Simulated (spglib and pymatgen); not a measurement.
# YbSi in Cmcm

Space group Cmcm (No. 63); a = 4.5407 Å, b = 10.6182 Å, c = 3.8820 Å, α = β = γ = 90.00°

```
atom  site  symmetry       x       y       z
----  ----  --------  ------  ------  ------
Yb      4c       m2m  0.0000  0.1383  0.2500
Si      4c       m2m  0.0000  0.4306  0.2500
```

In the conventional cell, repeated periodically, the Si atom at (0.0000, 0.4306, 0.2500) of the first cell is replaced by Sc; no atom relaxes.

Q: What space group results, and how do the sites split?

A: Orthorhombic, point group mm2 (order 4, from 8), Pearson symbol oP8. Geometry alone; nothing is said of energy. Sites in one of the equivalent settings:

Space group Pmm2 (No. 25); a = 3.8820 Å, b = 4.5407 Å, c = 10.6182 Å, α = β = γ = 90.00°

| atom | site | symmetry | x | y | z |
|---|---|---|---|---|---|
| Yb | 1d | mm2 | 0.5000 | 0.5000 | 0.3617 |
| Yb | 1a | mm2 | 0.0000 | 0.0000 | 0.1383 |
| Si | 1d | mm2 | 0.5000 | 0.5000 | 0.0694 |
| Sc | 1a | mm2 | 0.0000 | 0.0000 | 0.4307 |
| Yb | 1c | mm2 | 0.5000 | 0.0000 | 0.8617 |
| Yb | 1b | mm2 | 0.0000 | 0.5000 | 0.6383 |
| Si | 1c | mm2 | 0.5000 | 0.0000 | 0.5694 |
| Si | 1b | mm2 | 0.0000 | 0.5000 | 0.9306 |

Structure: Materials Project mp-10651, relaxed with DFT. Analysis: spglib and pymatgen, 0.01 Å.
